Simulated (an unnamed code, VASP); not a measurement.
**Cross-check of GaSi2P (GaP/Si (110)) between VASP and the unnamed code**

One calculation is typed for both programs; each brings its own data sets and cutoff. How far apart do they land?

Program: the unnamed code. Level of theory: plane waves, with VASP 6.6.1 beside it; single point at LDA. Results are calculated unless marked as measured.

## 1. Set-up

The cell holds 24 atoms: 6 Ga, 6 P and 12 Si. Cell: a = 3.812 Å, b = 5.388 Å, c = 22.944 Å, α = 90.0°, β = 90.0°, γ = 90.0°. It derives from GaP. As first built, before any earlier steps moved the atoms (in the runner's words): superlattice of 12 atoms of GaP and 12 of Si on the GaP lattice. The structure's axis is c.

## 2. VASP: single point, LDA

A single point gives forces, pressure and levels at one fixed geometry, so differences don't come from the geometry; what else differs is listed under the comparison.

Lines of VASP's logs that name or quote its potential files are left out.

Contents of INCAR:

```
SYSTEM = GaSi2P
PREC = Accurate
ENCUT = 420
EDIFF = 1E-06
NELM = 120
ISMEAR = 0
SIGMA = 0.05
LREAL = .FALSE.
ALGO = Normal
GGA = CA
NBANDS = 130
LASPH = .TRUE.
LORBIT = 11
LWAVE = .FALSE.
LCHARG = .TRUE.
KPAR = 2
NCORE = 4
LVHAR = .TRUE.
NEDOS = 1500
```

Contents of POSCAR:

```
GaSi2P
1.0
    3.8119760740      0.0000000000      0.0000000000
    0.0000000000      5.3882308890      0.0000000000
    0.0000000000      0.0000000000     22.9438664890
Ga P Si
6 6 12
Direct
    0.0000000000      0.0075354136      0.9980283544
    0.5000000000      0.5200408955      0.0822526096
    0.0000000000      0.0172555409      0.1666694614
    0.5000000000      0.5172555409      0.2486894836
    0.0000000000      0.0200408955      0.3331063354
    0.5000000000      0.5075354136      0.4173305906
    0.5000000000      0.2631884640      0.9995325466
    0.0000000000      0.7701065532      0.0832985974
    0.5000000000      0.2679494770      0.1652961173
    0.0000000000      0.7679494770      0.2500628277
    0.5000000000      0.2701065532      0.3320603476
    0.0000000000      0.7631884640      0.4158263984
    0.0000000000      0.9890207952      0.4990913441
    0.5000000000      0.2384867204      0.4994080473
    0.5000000000      0.4807024531      0.5837172599
    0.0000000000      0.7313440411      0.5814204213
    0.0000000000      0.9820964464      0.6648485365
    0.5000000000      0.2322731997      0.6671430596
    0.5000000000      0.4820964464      0.7505104085
    0.0000000000      0.7322731997      0.7482158854
    0.0000000000      0.9807024531      0.8316416851
    0.5000000000      0.2313440411      0.8339385237
    0.5000000000      0.4890207952      0.9162676009
    0.0000000000      0.7384867204      0.9159508977
```

Contents of KPOINTS:

```
Automatic mesh
0
Gamma
6 4 1
0 0 0
```

PAW data sets: Ga_d, P and Si (LDA family, release 64).

Launch:

```console
$ mpirun -np 8 vasp_std
```

Numbers of over 12 decimals in the logs are rounded to 6 here.

Log:

```text
[banner, memory and clock lines left out]
running    8 mpi-ranks, on    1 nodes
 distrk:  each k-point on    4 cores,    2 groups
 distr:  one band on    4 cores,    1 groups

 POSCAR found type information on POSCAR GaP Si
 POSCAR found :  3 types and      24 ions
|                                                                             |
|               ----> ADVICE to this user running VASP <----                  |
|                                                                             |
|     You have a (more or less) 'large supercell' and for larger cells it     |
|     might be more efficient to use real-space projection operators.         |
|     Therefore, try LREAL= Auto in the INCAR file.                           |
|     Mind: For very accurate calculation, you might also keep the            |
|     reciprocal projection scheme (i.e. LREAL=.FALSE.).                      |
|                                                                             |

 LDA part: xc-table for (Slater(with rela. corr.)+CA(PZ))
 , standard interpolation
 POSCAR, INCAR and KPOINTS ok, starting setup
 FFT: planning ... GRIDC
 FFT: planning ... GRID_SOFT
 FFT: planning ... GRID
 WAVECAR not read
 entering main loop
       N       E                     dE             d eps       ncg     rms          rms(c)
DAV:   1     0.120469752804E+04    0.12047E+04   -0.51519E+04  3288   0.126E+03
DAV:   2     0.110506074202E+03   -0.10942E+04   -0.97812E+03  3360   0.365E+02
DAV:   3    -0.118225423251E+03   -0.22873E+03   -0.21287E+03  3904   0.135E+02
DAV:   4    -0.136543425261E+03   -0.18318E+02   -0.17925E+02  3984   0.370E+01
DAV:   5    -0.137500866938E+03   -0.95744E+00   -0.95523E+00  4784   0.895E+00    0.167E+01
DAV:   6    -0.134716455401E+03    0.27844E+01   -0.23769E+00  4936   0.100E+01    0.101E+01
DAV:   7    -0.133929141890E+03    0.78731E+00   -0.24866E+00  3492   0.411E+00    0.158E+00
DAV:   8    -0.133907776181E+03    0.21366E-01   -0.42064E-01  3952   0.412E+00    0.687E-01
DAV:   9    -0.133909432410E+03   -0.16562E-02   -0.56297E-02  4320   0.153E+00    0.317E-01
DAV:  10    -0.133908798646E+03    0.63376E-03   -0.70078E-03  4416   0.928E-01    0.138E-01
DAV:  11    -0.133909150155E+03   -0.35151E-03   -0.32104E-03  3704   0.276E-01    0.597E-02
DAV:  12    -0.133909160044E+03   -0.98891E-05   -0.73257E-04  4590   0.211E-01    0.305E-02
DAV:  13    -0.133909162799E+03   -0.27556E-05   -0.15587E-04  4088   0.110E-01    0.148E-02
DAV:  14    -0.133909170727E+03   -0.79277E-05   -0.88607E-05  4228   0.406E-02    0.697E-03
DAV:  15    -0.133909171118E+03   -0.39156E-06   -0.69292E-06  3056   0.170E-02
   1 F= -.13390917E+03 E0= -.13390917E+03  d E =-.462075E-11
```

Hardware: 8 MPI ranks of Intel Xeon 6975P-C (Granite Rapids), shared host.

OUTCAR, selected parts (step 2):

```text
ion  position               nearest neighbor table
   1  0.000  0.008  0.998-   8 2.34   7 2.35   7 2.35  24 2.38
   2  0.500  0.520  0.082-   8 2.33   8 2.33   9 2.34   7 2.35
   3  0.000  0.017  0.167-   8 2.33   9 2.34   9 2.34  10 2.34
   4  0.500  0.517  0.249-  11 2.33  10 2.34  10 2.34   9 2.34
   5  0.000  0.020  0.333-  11 2.33  11 2.33  10 2.34  12 2.35
   6  0.500  0.508  0.417-  11 2.34  12 2.35  12 2.35  14 2.38
   7  0.500  0.263  1.000-  23 2.27   2 2.35   1 2.35   1 2.35
   8  0.000  0.770  0.083-   3 2.33   2 2.33   2 2.33   1 2.34
   9  0.500  0.268  0.165-   3 2.34   3 2.34   4 2.34   2 2.34
  10  0.000  0.768  0.250-   4 2.34   4 2.34   3 2.34   5 2.34
  11  0.500  0.270  0.332-   4 2.33   5 2.33   5 2.33   6 2.34
  12  0.000  0.763  0.416-  13 2.27   5 2.35   6 2.35   6 2.35
  13  0.000  0.989  0.499-  12 2.27  14 2.33  14 2.33  16 2.34
  14  0.500  0.238  0.499-  13 2.33  13 2.33  15 2.33   6 2.38
  15  0.500  0.481  0.584-  14 2.33  18 2.34  16 2.34  16 2.34
  16  0.000  0.731  0.581-  15 2.34  15 2.34  17 2.34  13 2.34
  17  0.000  0.982  0.665-  18 2.34  18 2.34  20 2.34  16 2.34
  18  0.500  0.232  0.667-  17 2.34  17 2.34  15 2.34  19 2.34
  19  0.500  0.482  0.751-  20 2.34  20 2.34  18 2.34  22 2.34
  20  0.000  0.732  0.748-  19 2.34  19 2.34  21 2.34  17 2.34
  21  0.000  0.981  0.832-  24 2.33  20 2.34  22 2.34  22 2.34
  22  0.500  0.231  0.834-  21 2.34  21 2.34  19 2.34  23 2.34
  23  0.500  0.489  0.916-   7 2.27  24 2.33  24 2.33  22 2.34
  24  0.000  0.738  0.916-  23 2.33  23 2.33  21 2.33   1 2.38

  LATTYP: Found a simple orthorhombic cell.
 ALAT       =     3.8119760740
 B/A-ratio  =     1.4135007105
 C/A-ratio  =     6.0188904766

 Subroutine GETGRP returns: Found  4 space group operations
 (whereof  2 operations were pure point group operations)

The static configuration has the point symmetry C_1h.
 The point group associated with its full space group is C_2v.

 Found     12 irreducible k-points:

   k-points           NKPTS =     12   k-points in BZ     NKDIM =     12   number of bands    NBANDS=    130

   dimension x,y,z NGX =    28 NGY =   36 NGZ =  160
   dimension x,y,z NGXF=    56 NGYF=   72 NGZF=  320

   ENCUT  =  420.0 eV  30.87 Ry    5.56 a.u.   6.37  9.00 38.34*2*pi/ulx,y,z

   NELECT =     156.0000    total number of electrons

 k-points in reciprocal lattice and weights: Automatic mesh
   0.00000000  0.00000000  0.00000000       0.042
   0.16666667  0.00000000  0.00000000       0.083
   0.33333333  0.00000000  0.00000000       0.083
   0.50000000  0.00000000  0.00000000       0.042
   0.00000000  0.25000000  0.00000000       0.083
   0.16666667  0.25000000  0.00000000       0.167
   0.33333333  0.25000000  0.00000000       0.167
   0.50000000  0.25000000  0.00000000       0.083
   0.00000000  0.50000000  0.00000000       0.042
   0.16666667  0.50000000  0.00000000       0.083
   0.33333333  0.50000000  0.00000000       0.083
   0.50000000  0.50000000  0.00000000       0.042

 average (electrostatic) potential at core
       1 -65.7082       2 -65.8838       3 -65.8495       4 -65.8495       5 -65.8838
       6 -65.7082       7 -84.0607       8 -83.8897       9 -83.9093      10 -83.9093
      11 -83.8897      12 -84.0607      13 -85.3437      14 -84.9472      15 -85.0757
      16 -85.0955      17 -85.1009      18 -85.0756      19 -85.1009      20 -85.0756
      21 -85.0757      22 -85.0955      23 -85.3437      24 -84.9472

 E-fermi :   5.7503

 k-point     1 :       0.0000    0.0000    0.0000
  band No.  band energies     occupation
    ...
     74       5.2086      2.00000
     75       5.3812      2.00000
     76       5.4826      2.00000
     77       5.4924      2.00000
     78       5.5304      2.00000
     79       6.2394      0.00000
     80       6.3698      0.00000
     81       6.5548      0.00000
     82       6.8615      0.00000
     83       7.2713      0.00000
    ...

 k-point     2 :       0.1667    0.0000    0.0000
  band No.  band energies     occupation
    ...
     74       4.2366      2.00000
     75       4.2820      2.00000
     76       4.2881      2.00000
     77       4.7276      2.00000
     78       5.3483      2.00000
     79       6.5853      0.00000
     80       7.3031      0.00000
     81       7.3100      0.00000
     82       7.6866      0.00000
     83       7.7023      0.00000
    ...

 k-point     3 :       0.3333    0.0000    0.0000
  band No.  band energies     occupation
    ...
     74       3.2066      2.00000
     75       3.2448      2.00000
     76       3.7888      2.00000
     77       4.0374      2.00000
     78       4.8877      2.00000
     79       6.3693      0.00000
     80       6.3721      0.00000
     81       6.9482      0.00000
     82       6.9640      0.00000
     83       7.2148      0.00000
    ...

  Total        0.7135672      0.0908760     -0.6202243      0.0000000      0.0000000      0.0000000
  in kB        2.4259535      0.3089561     -2.1086106      0.0000000      0.0000000      0.0000000
  external PRESSURE =       0.2087664 kB  Pullay stress =       0.0000000 kB

  energy-cutoff  :      420.00
  volume of cell :      471.26
      direct lattice vectors                 reciprocal lattice vectors
     3.811976074  0.000000000  0.000000000     0.262331132  0.000000000  0.000000000
     0.000000000  5.388230889  0.000000000     0.000000000  0.185589671  0.000000000
     0.000000000  0.000000000 22.943866489     0.000000000  0.000000000  0.043584633

 POSITION                                       TOTAL-FORCE (eV/Angst)
 -----------------------------------------------------------------------------------
      0.00000      0.04060     22.89863         0.000000      0.000358     -0.003207
      1.90599      2.80210      1.88719         0.000000      0.011197     -0.000353
      0.00000      0.09298      3.82404         0.000000      0.020252      0.008975
      1.90599      2.78709      5.70590         0.000000      0.020252     -0.008975
      0.00000      0.10798      7.64275         0.000000      0.011197      0.000353
      1.90599      2.73472      9.57518         0.000000      0.000358      0.003207
      1.90599      1.41812     22.93314         0.000000      0.001034      0.005271
      0.00000      4.14951      1.91119         0.000000     -0.004000      0.008293
      1.90599      1.44377      3.79253         0.000000      0.002345      0.012941
      0.00000      4.13789      5.73741         0.000000      0.002345     -0.012941
      1.90599      1.45540      7.61875         0.000000     -0.004000     -0.008293
      0.00000      4.11224      9.54067         0.000000      0.001034     -0.005271
      0.00000      5.32907     11.45109         0.000000     -0.013898      0.002611
      1.90599      1.28502     11.45835         0.000000      0.002428      0.015700
      1.90599      2.59014     13.39273         0.000000     -0.004477     -0.005798
      0.00000      3.94065     13.34003         0.000000     -0.022502     -0.006163
      0.00000      5.29176     15.25420         0.000000     -0.005491      0.010124
      1.90599      1.25154     15.30684         0.000000      0.012753     -0.017167
      1.90599      2.59765     17.21961         0.000000     -0.005491     -0.010124
      0.00000      3.94566     17.16697         0.000000      0.012753      0.017167
      0.00000      5.28425     19.08108         0.000000     -0.004477      0.005798
      1.90599      1.24654     19.13377         0.000000     -0.022502      0.006163
      1.90599      2.63496     21.02272         0.000000     -0.013898     -0.002611
      0.00000      3.97914     21.01546         0.000000      0.002428     -0.015700
 -----------------------------------------------------------------------------------
    total drift:                                0.000000      0.001255     -0.000218

  FREE ENERGIE OF THE ION-ELECTRON SYSTEM (eV)
  ---------------------------------------------------
  free  energy   TOTEN  =      -133.9091711185 eV

  energy  without entropy=     -133.9091711185  energy(sigma->0) =     -133.90917112

 total charge
# of ion       s       p       d       tot
------------------------------------------
    1        0.893   0.904  10.001  11.799
    2        0.878   0.888  10.016  11.783
    3        0.878   0.895  10.018  11.790
    4        0.878   0.895  10.018  11.790
    5        0.878   0.888  10.016  11.783
    6        0.893   0.904  10.001  11.799
    7        1.023   1.529   0.000   2.552
    8        1.023   1.533   0.000   2.556
    9        1.023   1.532   0.000   2.555
   10        1.023   1.532   0.000   2.555
   11        1.023   1.533   0.000   2.556
   12        1.023   1.529   0.000   2.552
   13        0.756   0.939   0.000   1.695
   14        0.761   0.966   0.000   1.727
   15        0.758   0.960   0.000   1.717
   16        0.758   0.959   0.000   1.718
   17        0.758   0.959   0.000   1.717
   18        0.758   0.961   0.000   1.719
   19        0.758   0.959   0.000   1.717
   20        0.758   0.961   0.000   1.719
   21        0.758   0.960   0.000   1.717
   22        0.758   0.959   0.000   1.718
   23        0.756   0.939   0.000   1.695
   24        0.761   0.966   0.000   1.727
--------------------------------------------------
tot         20.535  26.050  60.070 106.655

[... 3 further parts left out ...]
```

The run ends at a pressure of 0.02 GPa, with forces up to 0.023 eV/Å.

(Continued in part 2 of 2.)

[Lines on the potential files, build, host, timing and source positions are cut from VASP's logs without a mark.]

[Logs are printed without paths, hosts, clocks, repeated set-up lines and the standing remarks that a program may print on its own settings, such as how far it seeks lower states.]

[Hosts, paths, dates, database ids (printed as entryN), source tags and the programs' standing remarks are cut or masked in the printed files.]
